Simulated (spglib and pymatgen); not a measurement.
Space group Pnma (No. 62); a = 7.373 Å, b = 4.520 Å, c = 7.771 Å, α = β = γ = 90.00°

```
atom  site  symmetry       x       y       z
----  ----  --------  ------  ------  ------
Sm      4c       .m.  0.0087  0.2500  0.6968
Al      4c       .m.  0.1733  0.2500  0.0791
Au      4c       .m.  0.2929  0.2500  0.4067
```

How many optical modes are there at Γ, of which symmetry, and which show in IR and Raman spectra?

Point group mmm, 12 atoms in the primitive cell, 36 modes. Γ = 6Ag + 3B1g + 6B2g + 3B3g + 3Au + 6B1u + 3B2u + 6B3u. Acoustic: B1u + B2u + B3u. IR active: 5B1u + 2B2u + 5B3u. Raman active: 6Ag + 3B1g + 6B2g + 3B3g. Silent: 3Au. (Labels as in phonopy's character tables, standard setting.)

Which tensor components does the point group allow?


* **Point group**: mmm
* **Centre of inversion**: yes
* **Chiral (Sohncke) group**: no
* **Spontaneous polarisation**: forbidden
* **Dielectric tensor**: 3 independent; non-zero ε11, ε22, ε33
* **Piezoelectric tensor**: all zero
* **Elastic tensor**: 9 independent; non-zero C11, C12, C13, C22, C23, C33, C44, C55, C66

(Cartesian frame: a along x, b in the xy plane; Voigt indices.)

Coordinates from mp-1102449 of the Materials Project (computed, not measured). Worked out with spglib and pymatgen to 0.01 Å.
